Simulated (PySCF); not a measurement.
Gas-phase reaction: TeO₂ + H₂ ⇌ H₂Te + O₂

Method: PySCF energies (xtb for GFN2) plus ideal-gas RRHO corrections (1 bar). † marks an energy on the PBE0/def2-TZVP geometry and frequencies; other levels use their own. MP2 and CCSD(T) freeze the core. Open shells (unrestricted): O₂ (multiplicity 3); the rest are closed-shell singlets. GFN2 has no spin-polarisation term. B3LYP is the form with VWN-RPA correlation. Te: scalar-relativistic def2 core potential, no spin-orbit coupling. MP2 isn't extrapolated to the basis-set limit. CCSD(T) isn't extrapolated to the basis-set limit. Warning, large T1 diagnostic: TeO₂ (CCSD(T)/def2-TZVPP†).

| level | ΔH°(298 K), kJ |
|---|---|
| B3LYP/def2-TZVP† | 104 |
| CCSD(T)/def2-TZVPP† | ? |
| GFN2-xTB | 373 |
| HF/def2-TZVP† | ? |
| MP2/def2-SVP† | ? |
| MP2/def2-TZVPP† | 182 |
| PBE/def2-TZVP† | ? |
| PBE0/def2-TZVP | 76 |
| r2SCAN/def2-TZVP† | 115 |
| ωB97M-V/def2-TZVP† | 88 |

Problem. Some entries are withheld; supply them.

Solution. 
- CCSD(T)/def2-TZVPP†, ΔH°(298 K), kJ: 124
- HF/def2-TZVP†, ΔH°(298 K), kJ: -92
- MP2/def2-SVP†, ΔH°(298 K), kJ: 55
- PBE/def2-TZVP†, ΔH°(298 K), kJ: 137
